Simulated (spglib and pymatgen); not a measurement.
A powder of Ni6Mo6C is cubic.

Simulated powder pattern, Cu Kα, λ = 1.54184 Å (kinematic, ideal powder, no thermal factors, no anomalous dispersion; the 18 strongest lines at most, above 1 %, up to 2θ = 90°):

| 2θ (°) | I/Imax (%) |
|---|---|
| 14.16 | 1.2 |
| 23.23 | 1.7 |
| 33.08 | 8.2 |
| 36.15 | 14 |
| 40.81 | 36 |
| 43.41 | 100 |
| 47.48 | 38 |
| 50.56 | 6.9 |
| 56.34 | 2.9 |
| 61.10 | 4.3 |
| 66.28 | 8.6 |
| 69.41 | 1.3 |
| 71.26 | 7.8 |
| 74.30 | 32 |
| 76.10 | 9.3 |
| 80.84 | 4.1 |
| 81.43 | 3.0 |
| 85.52 | 1.5 |

What lattice and cell parameters give these lines?

With 1/d² = (h² + k² + l²)/a², the values of sin²θ stand in the ratios 3 : 8 : 16 : 19 : 24 : 27 : 32 : 36 : 44 : 51 : 59 : 64 : 67 : 72 : 75 : 83 : 84 : 91. Centring F, a = 10.8321 Å, b = 10.8321 Å, c = 10.8321 Å, α = 90.00°, β = 90.00°, γ = 90.00°. Lines: 14.16° (111), 23.23° (220), 33.08° (400), 36.15° (331), 40.81° (422), 43.41° (511)+(333), 47.48° (440), 50.56° (442), 56.34° (622), 61.10° (551)+(711), 66.28° (731)+(553), 69.41° (800), 71.26° (733), 74.30° (822)+(660), 76.10° (555)+(751), 80.84° (753)+(911), 81.43° (842), 85.52° (931). The structure behind the pattern has space group Fd-3m, origin choice 1 (No. 227); the lines alone need not fix it.

Structure: Materials Project mp-30052, relaxed with DFT. Analysis: spglib and pymatgen, 0.01 Å.
